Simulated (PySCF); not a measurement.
Gas-phase reaction: 2 HBO2 + 3 BCl3 + 2 H2 = 4 BCl2OH + BH2Cl

Energies from PySCF (xtb for GFN2), thermal terms from the rigid-rotor harmonic-oscillator model, ideal gas at 1 bar. † marks an energy on the PBE0/def2-TZVP geometry and frequencies; other levels use their own. CCSD(T) freezes the core. All species are closed-shell singlets. B3LYP is the form with VWN-RPA correlation. BCl2OH, BH2Cl: computed as isolated molecules; such fragments, hydroxides, amides, oligomers or adducts are transient or little studied in the gas. CCSD(T) isn't extrapolated to the basis-set limit; its ΔH°(298 K) is -197.8 kJ in def2-SVP and -221.4 kJ in def2-TZVPP. The harmonic model lacks anharmonicity and excited electronic states, which grow with temperature; levels with a mode under 35 cm⁻¹ are left out. Internal rotation in BCl2OH is treated as a harmonic vibration of one conformer, which makes the entropy rough.

ΔH° and ΔS° at 298 K: B3LYP/def2-TZVP† -192 kJ, -198 J/K; CCSD(T)/def2-SVP† -198 kJ, -198 J/K; GFN2-xTB -170 kJ, -201 J/K.

**Question.** With the heat capacities included, give log10 K (1 bar) at 600, 800, 1400, 1600, 1800 K from B3LYP/def2-TZVP†, CCSD(T)/def2-SVP†, GFN2-xTB.

**Answer.** 
```json
[
 {"T (K)": "600", "B3LYP/def2-TZVP†": "6.1", "CCSD(T)/def2-SVP†": "6.6", "GFN2-xTB": "4.0"},
 {"T (K)": "800", "B3LYP/def2-TZVP†": "1.7", "CCSD(T)/def2-SVP†": "2.1", "GFN2-xTB": "0.2"},
 {"T (K)": "1400", "B3LYP/def2-TZVP†": "-3.8", "CCSD(T)/def2-SVP†": "-3.5", "GFN2-xTB": "-4.7"},
 {"T (K)": "1600", "B3LYP/def2-TZVP†": "-4.7", "CCSD(T)/def2-SVP†": "-4.5", "GFN2-xTB": "-5.5"},
 {"T (K)": "1800", "B3LYP/def2-TZVP†": "-5.3", "CCSD(T)/def2-SVP†": "-5.2", "GFN2-xTB": "-6.1"}
]
```
